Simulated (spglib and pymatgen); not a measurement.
Space group P6/mmm (No. 191); a = 5.267 Å, b = 5.267 Å, c = 4.001 Å, α = 90.00°, β = 90.00°, γ = 120.00°

```
atom  site  symmetry       x       y       z
----  ----  --------  ------  ------  ------
La      1a     6/mmm  0.0000  0.0000  0.0000
Ni      2c      -6m2  0.3333  0.6667  0.0000
Rh      3g       mmm  0.5000  0.5000  0.5000
```

The cell is strained by -3 % along [100]; perpendicular directions and fractional coordinates are kept.

**Question.** Which space group has the crystal after this change?

**Answer.** Orthorhombic, point group mmm (order 8, from 24), Pearson symbol oS12. Sites in one of the equivalent settings:

Space group Cmmm (No. 65); a = 5.1085 Å, b = 9.1219 Å, c = 4.0005 Å, α = 90.00°, β = 90.00°, γ = 90.00°

```json
[
 {"atom": "La", "site": "2a", "symmetry": "mmm", "x": "0.0000", "y": "0.0000", "z": "0.0000"},
 {"atom": "Ni", "site": "4i", "symmetry": "m2m", "x": "0.0000", "y": "0.3333", "z": "0.0000"},
 {"atom": "Rh", "site": "4f", "symmetry": "..2/m", "x": "0.2500", "y": "0.2500", "z": "0.5000"},
 {"atom": "Rh", "site": "2c", "symmetry": "mmm", "x": "0.0000", "y": "0.5000", "z": "0.5000"}
]
```

Structure: Materials Project mp-1018742, relaxed with DFT. By spglib and pymatgen, symprec 0.01 Å.
